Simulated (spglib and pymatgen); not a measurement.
BeSnP2 in I-42d

Space group I-42d (No. 122); a = b = 5.4423 Å, c = 10.8776 Å, α = β = γ = 90.00°

```
atom  site  symmetry       x       y       z
----  ----  --------  ------  ------  ------
Be      4b      -4..  0.0000  0.0000  0.5000
Sn      4a      -4..  0.0000  0.0000  0.0000
P       8d       .2.  0.2500  0.1958  0.3750
```

Task: Generate every atomic position in the conventional cell.

Result: 16 atoms, in fractional coordinates:

```tsv
atom	x	y	z
Be	0.0000	0.0000	0.5000
Be	0.0000	0.5000	0.7500
Be	0.5000	0.0000	0.2500
Be	0.5000	0.5000	0.0000
Sn	0.0000	0.0000	0.0000
Sn	0.0000	0.5000	0.2500
Sn	0.5000	0.0000	0.7500
Sn	0.5000	0.5000	0.5000
P	0.1958	0.7500	0.6250
P	0.2500	0.1958	0.3750
P	0.2500	0.3042	0.8750
P	0.3042	0.7500	0.1250
P	0.6958	0.2500	0.1250
P	0.7500	0.6958	0.8750
P	0.7500	0.8042	0.3750
P	0.8042	0.2500	0.6250
```

Coordinates from mp-1009086 of the Materials Project (computed, not measured). (spglib and pymatgen; tolerance 0.01 Å.)
